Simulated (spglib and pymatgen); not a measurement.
Film: Tm(GaFe)6, Immm (No. 71), a = 5.0084 Å, b = 8.4694 Å, c = 8.6580 Å, α = β = γ = 90.00°.

Substrate: CaF2, Fm-3m (No. 225), a = b = c = 5.5160 Å, α = β = γ = 90.00°; face (111).

### Question
Find a small coincidence cell for low-index faces of Tm(GaFe)6 on CaF2 (111), and its misfit.

### Answer
One answer among several that fit: lattice matching after Zur and McGill, cells up to 250 Å², about 3 % in length and 1 % in angle, strain as put on the film; geometry alone, chemistry at the interface ignored.

```csv
film face,film meshes,substrate meshes,area (Å²),side 1 (Å),side 2 (Å),angle (°),strain 1 (%),strain 2 (%)
(100),none,–,–,–,–,–,–,–
(010),none,–,–,–,–,–,–,–
(001),none,–,–,–,–,–,–,–
(110),4,13,171.3,6.76,25.58,82.4,+3.1,-2.4
```

CaF2: Structure: Materials Project mp-2741, relaxed with DFT.

Structure: Materials Project mp-1103553, relaxed with DFT. Worked out with spglib and pymatgen to 0.01 Å.
